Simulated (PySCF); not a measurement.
disilanyl anion (H₅Si₂), SMILES [SiH2-][SiH3], charge -1. Atoms are numbered in the order given.

```xyz
7

Si    -1.0924     0.0071     0.0000
Si     1.2724    -0.1345     0.0000
H     -1.7433    -0.6926     1.1796
H     -1.7433    -0.6926    -1.1796
H     -1.8131     1.3473     0.0000
H      1.3898     0.9107     1.1321
H      1.3898     0.9107    -1.1321
```
Charge -1, spin multiplicity 1.

Geometry: PBE0-D3(BJ)/def2-SVPD.

Computed with PBE0/pcJ-1 run with PySCF.

Isotropic couplings with Fermi-contact, spin-dipole and both spin-orbit terms, one fixed conformer, no vibrational averaging. Isotopes: 1H, 29Si.

Computed spin–spin coupling constants:
```
pair     bonds apart  J (Hz)
-------  -----------  ------
Si1–Si2            1   -45.4
Si1–H3             1  -140.6
Si1–H4             1  -140.6
Si1–H5             1  -133.5
Si2–H6             1   -60.9
Si2–H7             1   -60.9
Si1–H6             2     8.3
Si1–H7             2     8.3
Si2–H3             2   -13.0
Si2–H4             2   -13.0
Si2–H5             2     3.0
H3–H4              2    -6.5
H3–H5              2    -1.0
H4–H5              2    -1.0
H6–H7              2    -8.8
H3–H6              3    -1.0
H3–H7              3    13.7
H4–H6              3    13.7
H4–H7              3    -1.0
H5–H6              3     5.3
H5–H7              3     5.3
```
